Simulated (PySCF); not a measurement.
Gas-phase reaction: GaNH2 + 2 Cl = GaCl2NH2

Computed with PySCF and rigid-rotor harmonic-oscillator thermochemistry at 1 bar. † marks an energy on the PBE0/def2-TZVP geometry and frequencies; other levels use their own. CCSD(T) freezes the core. 6-31G* has spherical d functions here. Open shells (unrestricted): Cl (multiplicity 2, electronic degeneracy 6); the rest are closed-shell singlets. Spin-orbit splitting is ignored; it lowers the true energy and changes the entropy of Cl. Ga: all electrons, no relativistic terms. GaNH2, GaCl2NH2: computed as isolated molecules; such fragments, hydroxides, amides, oligomers or adducts are transient or little studied in the gas. CCSD(T) isn't extrapolated to the basis-set limit; its ΔH°(298 K) is -644.7 kJ in def2-SVP and -674.3 kJ in def2-TZVPP. The harmonic model lacks anharmonicity and excited electronic states, which grow with temperature; levels with a mode under 35 cm⁻¹ are left out. Soft modes under 120 cm⁻¹ make the harmonic entropy rough for GaCl2NH2.

ΔH° and ΔS° at 298 K: BLYP/def2-TZVP† -610 kJ, -239 J/K; CCSD(T)/def2-TZVPP† -674 kJ, -239 J/K; HF/6-31G* -517 kJ, -251 J/K.

**Question.** With the heat capacities included, give log10 K (1 bar) at 800, 1000, 1200, 1800, 2000 K from BLYP/def2-TZVP†, CCSD(T)/def2-TZVPP†, HF/6-31G*.

**Answer.** 
```csv
T (K),BLYP/def2-TZVP†,CCSD(T)/def2-TZVPP†,HF/6-31G*
800,27.3,31.6,20.7
1000,19.4,22.8,14.0
1200,14.1,17.0,9.5
1800,5.4,7.3,2.1
2000,3.6,5.3,0.6
```
